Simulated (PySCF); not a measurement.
Gas-phase reaction: GeH3 + 3 SiH = H3SiGeH3 + 2 Si

Method: PySCF energies plus ideal-gas RRHO corrections (1 bar). † marks an energy on the PBE0/def2-TZVP geometry and frequencies; other levels use their own. MP2 freezes the core. 6-31G* has spherical d functions here. Open shells (unrestricted): GeH3 (multiplicity 2), SiH (multiplicity 2, electronic degeneracy 4), Si (multiplicity 3, electronic degeneracy 9); the rest are closed-shell singlets. Spin-orbit splitting is ignored; it lowers the true energy and changes the entropy of SiH, Si. B3LYP is the form with VWN-RPA correlation. Ge: all electrons, no relativistic terms. GeH3: computed as isolated molecules; such fragments, hydroxides, amides, oligomers or adducts are transient or little studied in the gas. MP2 isn't extrapolated to the basis-set limit; its ΔH°(298 K) is -342.7 kJ in def2-SVP and -354.8 kJ in def2-TZVPP. The harmonic model lacks anharmonicity and excited electronic states, which grow with temperature; levels with a mode under 35 cm⁻¹ are left out. Internal rotation in H3SiGeH3 is treated as a harmonic vibration of one conformer, which makes the entropy rough.

| level | ΔE electronic, kJ | ΔH°(298 K), kJ | ΔS°(298 K), J/K | ΔG°(1000 K), kJ |
|---|---|---|---|---|
| B3LYP/6-31G* | -324 | -295 | -195 | -104 |
| B3LYP/def2-TZVP† | -313 | -286 | -195 | -95 |
| BLYP/def2-TZVP† | -296 | -268 | -195 | -77 |
| M06-2X/def2-TZVP† | -313 | -285 | -195 | -94 |
| MP2/def2-SVP† | -370 | -343 | -195 | -152 |
| PBE/def2-SVP | -339 | -312 | -194 | -122 |
| PBE/def2-TZVP† | -335 | -307 | -195 | -117 |
| PBE0/def2-QZVP† | -345 | -318 | -195 | -127 |
| PBE0/def2-SVP† | -351 | -323 | -195 | -133 |
| PBE0/def2-TZVP | -347 | -319 | -195 | -129 |
| ωB97M-V/def2-TZVP† | -334 | -306 | -195 | -115 |
ΔH° is lowest at MP2/def2-SVP† and highest at BLYP/def2-TZVP†. No reference value is set beside these.
